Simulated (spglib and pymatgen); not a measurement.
Space group P-62m (No. 189); a = b = 6.6125 Å, c = 5.5883 Å, α = β = 90.00°, γ = 120.00°

```csv
atom,site,symmetry,x,y,z
Sn,3f,m2m,0.0000,0.5966,0.0000
Sn,2d,-6..,0.3333,0.6667,0.5000
B,1b,-62m,0.0000,0.0000,0.5000
B,1a,-62m,0.0000,0.0000,0.0000
Rh,6i,..m,0.7480,0.7480,0.2529
```

Question: Generate every atomic position in the conventional cell.

Answer: 13 atoms, in fractional coordinates:

| atom | x | y | z |
|---|---|---|---|
| Sn | 0.0000 | 0.5966 | 0.0000 |
| Sn | 0.4034 | 0.4034 | 0.0000 |
| Sn | 0.5966 | 0.0000 | 0.0000 |
| Sn | 0.3333 | 0.6667 | 0.5000 |
| Sn | 0.6667 | 0.3333 | 0.5000 |
| B | 0.0000 | 0.0000 | 0.5000 |
| B | 0.0000 | 0.0000 | 0.0000 |
| Rh | 0.0000 | 0.2520 | 0.2529 |
| Rh | 0.0000 | 0.2520 | 0.7471 |
| Rh | 0.2520 | 0.0000 | 0.2529 |
| Rh | 0.2520 | 0.0000 | 0.7471 |
| Rh | 0.7480 | 0.7480 | 0.2529 |
| Rh | 0.7480 | 0.7480 | 0.7471 |

The structure is the DFT-relaxed one (GGA, GGA+U or r2SCAN) of Materials Project entry mp-30060. By spglib and pymatgen, symprec 0.01 Å.
